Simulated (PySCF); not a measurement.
Gas-phase reaction: AlH3 + F2 ⇌ AlF2 + 3 H

Energies from PySCF, thermal terms from the rigid-rotor harmonic-oscillator model, ideal gas at 1 bar. † marks an energy on the PBE0/def2-TZVP geometry and frequencies. MP2 freezes the core. Open shells (unrestricted): AlF2 (multiplicity 2), H (multiplicity 2); the rest are closed-shell singlets. AlH3: computed as isolated molecules; such fragments, hydroxides, amides, oligomers or adducts are transient or little studied in the gas. MP2 isn't extrapolated to the basis-set limit.

PBE0/def2-QZVP† gives ΔH°(298 K) = -131 kJ.

What do MP2/def2-SVP†, PBE/def2-TZVP†, r2SCAN/def2-TZVP† give?

MP2/def2-SVP†: -178 kJ; PBE/def2-TZVP†: -101 kJ; r2SCAN/def2-TZVP†: -123 kJ. For scale, ΔH°(298 K) is -131 kJ at this level, -92 kJ at ωB97M-V/def2-TZVP†, and runs from -323 to 168 kJ over the 20 levels computed.
